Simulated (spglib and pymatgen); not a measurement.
# Hf3Pb structure problem

Input:

```xyz
4
Lattice="4.4512 0.0000 0.0000 0.0000 4.4512 0.0000 0.0000 0.0000 4.4512" Properties=species:S:1:pos:R:3 pbc="T T T"
Hf     2.2256     0.0000     2.2256
Hf     0.0000     2.2256     2.2256
Hf     2.2256     2.2256     0.0000
Pb     0.0000     0.0000     0.0000
```

Question: What is the symmetry of this crystal? Give space group, standard cell and sites.

Answer: Cubic, point group m-3m, Pearson symbol cP4, Cu3Au type structure; the primitive cell holds 4 atoms. Sites, in one of the equivalent choices of origin:

Space group Pm-3m (No. 221); a = 4.4512 Å, b = 4.4512 Å, c = 4.4512 Å, α = 90.00°, β = 90.00°, γ = 90.00°

```csv
atom,site,symmetry,x,y,z
Hf,3c,4/mm.m,0.0000,0.5000,0.5000
Pb,1a,m-3m,0.0000,0.0000,0.0000
```

Coordinates from mp-1184703 of the Materials Project (computed, not measured). Analysis: spglib and pymatgen, 0.01 Å.
